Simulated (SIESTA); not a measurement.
Band structure of VB4Os (P1, 6 atoms in the cell).

```xyz
6
Lattice="2.8775 0.0000 0.0000 -1.4387 2.4920 0.0000 0.0000 0.0000 7.4537" Properties=species:S:1:pos:R:3 pbc="T T T"
V      0.0169     0.0457     0.0231
B      0.0044     0.0827     5.2884
B      0.0461     0.0265     2.1134
B     -0.0555     1.5104     5.8940
B     -0.0463     1.6248     1.5098
Os     0.0343     1.6939     3.8057
```

Computed with LDA PW92, numerical atomic orbitals TZP, PseudoDojo LDA standard norm-conserving potentials (rewritten from UPF to PSML) in SIESTA 5.4.2.

Settings: XC.functional = LDA; XC.authors = PW92; potentials = PseudoDojo LDA standard; PAO.BasisSize = TZP; PAO.EnergyShift = 0.005 Ry; MeshCutoff = 350 Ry; kgrid.MonkhorstPack = 8 8 3; OccupationFunction = FD; ElectronicTemperature = 50 meV; MaxSCFIterations = 150; SCF.Mixer.Method = Pulay; SCF.Mixer.Weight = 0.25; SCF.Mixer.History = 6; SCF.DM.Tolerance = 1.0E-05.

The starting cell comes from a database of computed structures (which also holds hypothetical and non-ambient phases and stackings), without a prior relaxation at this level. Its atoms were displaced at random from the sites of space group no. 187. Spin-orbit coupling is off. Spin polarisation is off. Values carry the incompleteness of an atom-centred basis.

Levels in eV from the Fermi level, bands 17 to 22:
```json
[
 {"point": "Γ", "17": "-2.33", "18": "-2.01", "19": "-0.31", "20": "-0.17", "21": "0.36", "22": "0.99"},
 {"point": "M", "17": "-2.23", "18": "-1.89", "19": "-1.62", "20": "-1.08", "21": "-0.29", "22": "1.07"},
 {"point": "K", "17": "-3.13", "18": "-2.71", "19": "-2.20", "20": "-1.34", "21": "0.32", "22": "0.95"},
 {"point": "A", "17": "-2.02", "18": "-1.98", "19": "-0.52", "20": "-0.01", "21": "0.16", "22": "0.71"},
 {"point": "L", "17": "-2.91", "18": "-2.65", "19": "-1.51", "20": "-0.25", "21": "0.97", "22": "1.30"},
 {"point": "H", "17": "-2.99", "18": "-2.79", "19": "-2.46", "20": "-1.67", "21": "1.08", "22": "1.15"}
]
```

Bands cross the Fermi level along this path, so the cell is metallic at this level.

Higher empty bands are left out: an atom-centred basis made for the valence describes them poorly.
